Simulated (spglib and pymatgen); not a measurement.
## Rb2Te2Pt: one structure

Rb2Te2Pt: orthorhombic, a = 4.0215 Å, b = 8.2043 Å, c = 10.7522 Å, α = 90.00°, β = 90.00°, γ = 90.00°.

Compute d for (1 1 -2) and (113) and their interplanar angle.

d(1 1 -2) = 2.998 Å, d(113) = 2.544 Å, angle between normals 79.1°; both lie in the zone [1 -1 0].

Compute d for (-1 3 3) and (-2 1 2) and their interplanar angle.

d(-1 3 3) = 1.913 Å, d(-2 1 2) = 1.836 Å, angle between normals 39.4°; both lie in the zone [3 -4 5].

Compute d for (-2 2 1) and (3 0 -2) and their interplanar angle.

d(-2 2 1) = 1.781 Å, d(3 0 -2) = 1.301 Å, angle between normals 154.1°; both lie in the zone [-4 -1 -6].

Structure: Materials Project mp-1070498, relaxed with DFT. By spglib and pymatgen, symprec 0.01 Å.
